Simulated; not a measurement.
Species: NaH (charge 0, singlet). SMILES: [NaH]
Geometry: optimised at B3LYP-D3(BJ)/def2-TZVP.

Property: vertical electron affinity (to the doublet state of charge -1; a negative value means that the extra electron is unbound and the number depends on the basis; each state is the SCF solution reached for its spin), in eV. Cores are frozen in the correlated levels unless marked. Open shells are spin-unrestricted. Spin-orbit coupling is left out. No relativistic terms. Anions need diffuse functions: def2-D sets add few. CBS marks a two-point X^-3 extrapolation of the correlation energy; Hartree-Fock from the larger set.

```json
[
 {"level": "SVWN5/def2-TZVPD", "program": "unnamed code", "vertical electron affinity (eV)": "0.33"},
 {"level": "PBE/def2-TZVPD", "program": "unnamed code", "vertical electron affinity (eV)": "0.34"},
 {"level": "r2SCAN/def2-TZVPD", "program": "unnamed code", "vertical electron affinity (eV)": "0.32"},
 {"level": "B3LYP/def2-TZVPD", "program": "unnamed code", "vertical electron affinity (eV)": "0.35"},
 {"level": "PBE0/def2-TZVPD", "program": "unnamed code", "vertical electron affinity (eV)": "0.36"},
 {"level": "CAM-B3LYP/def2-TZVPD", "program": "unnamed code", "vertical electron affinity (eV)": "0.32"},
 {"level": "wB97M-V/def2-TZVPD", "program": "unnamed code", "vertical electron affinity (eV)": "0.05"},
 {"level": "wB97X-V/def2-TZVPD", "program": "unnamed code", "vertical electron affinity (eV)": "0.23"},
 {"level": "CCSD/def2-SVPD", "program": "unnamed code", "vertical electron affinity (eV)": "0.14"},
 {"level": "CCSD/def2-TZVPPD", "program": "unnamed code", "vertical electron affinity (eV)": "0.22"},
 {"level": "CCSD/CBS(def2-TZVPPD,def2-QZVPPD)", "program": "unnamed code", "vertical electron affinity (eV)": "0.25"},
 {"level": "CCSD(T)/def2-TZVPPD", "program": "unnamed code", "vertical electron affinity (eV)": "0.23"},
 {"level": "CCSD(T)/def2-QZVPPD", "program": "unnamed code", "vertical electron affinity (eV)": "0.26"},
 {"level": "CCSD(T)/CBS(def2-TZVPPD,def2-QZVPPD)", "program": "unnamed code", "vertical electron affinity (eV)": "0.26"}
]
```
